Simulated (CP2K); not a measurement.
The C K edge of morpholine was computed by TDDFT (CP2K XAS_TDP, aug-cc-pVDZ, TDA) at these levels: PBE, PBEh(45%) and PBEh(45%) + GW2X. The first three lines of C1 (bonded to C, N and 2 H) with a strength over 0.0015, energy in eV and strength:

```
run           first          second           third
  1  269.36 (0.002)  270.80 (0.002)  271.97 (0.002)
  2  284.35 (0.013)  284.99 (0.019)  285.30 (0.005)
  3  290.42 (0.013)  291.06 (0.019)  291.37 (0.005)
```

Which run is which?

Run 1: PBE (0 % exact exchange). Run 2: PBEh(45%) (45 % exact exchange). Run 3: PBEh(45%) + GW2X (45 % exact exchange). Self-interaction lifts the core level, so the uncorrected lines rise with the share of exact exchange. The GW2X run keeps the spacings of its parent: 0.64 eV between the first two lines in run 3, 0.64 eV in run 2. Its shift is +6.07 eV, since the Kohn–Sham level at this share of exchange lies that far above the quasiparticle level.

Measured cost of this study's runs, whether or not they are used above (CP2K, core-level spectrum, C4H9NO, 15 atoms, basis aug-cc-pVDZ), all on 2 threads of Arm Neoverse V2, shared host:

| level | runs | wall time |
| --- | --- | --- |
| PBEh(45%), all-electron | 2 | 37 to 88 s each |
| PBE, all-electron | 1 | 41 s |

[Banner, clock and machine lines of the logs are left out without a mark of their own.]

[Logs are printed without paths, hosts, clocks, repeated set-up lines and the standing remarks that a program may print on its own settings, such as how far it seeks lower states.]

[Hosts, paths, dates, database ids (printed as entryN), source tags and the programs' standing remarks are cut or masked in the printed files.]
